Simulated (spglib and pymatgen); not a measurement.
Yb3(GePd)4: orthorhombic, a = 4.1929 Å, b = 7.1742 Å, c = 13.9168 Å, α = 90.00°, β = 90.00°, γ = 90.00°.

Problem. Give the spacings of the planes (122) and (3 1 -1) and the angle between them.

Solution. d(122) = 2.538 Å, d(3 1 -1) = 1.365 Å, angle between normals 46.4°; both lie in the zone [-4 7 -5].

Problem. Compute d for (2 1 -1) and (321) and their interplanar angle.

Solution. d(2 1 -1) = 1.992 Å, d(321) = 1.297 Å, angle between normals 14.5°; both lie in the zone [3 -5 1].

Problem. Compute d for (233) and (-1 1 3) and their interplanar angle.

Solution. d(233) = 1.493 Å, d(-1 1 3) = 2.854 Å, angle between normals 92.2°; both lie in the zone [6 -9 5].

The structure is the DFT-relaxed one (GGA, GGA+U or r2SCAN) of Materials Project entry mp-10415. Analysis: spglib and pymatgen, 0.01 Å.
